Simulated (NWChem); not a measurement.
|  | SMILES | formula | geometry optimised at |
|---|---|---|---|
| A | C[Si@H](F)CF | C2H6F2Si | PBE0/def2-SVP |
| B | FC[SiH2]CF | C2H6F2Si | PBE0/def2-SVP |
| C | OCC[SiH3] | C2H8OSi | PBE0/def2-SVP |
| D | C[C@H]([SiH3])O | C2H8OSi | PBE0/def2-SVP |

### Question
Rank by solvation free energy in water, lowest first, as NWChem gives it at PBE0/def2-SVP with SMD on gas-phase geometries. Flexible species stand in one conformer each, which need not be the lowest.

### Answer
C (-3.6 kcal/mol), D (-2.8 kcal/mol), A (-0.9 kcal/mol), B (0.0 kcal/mol)
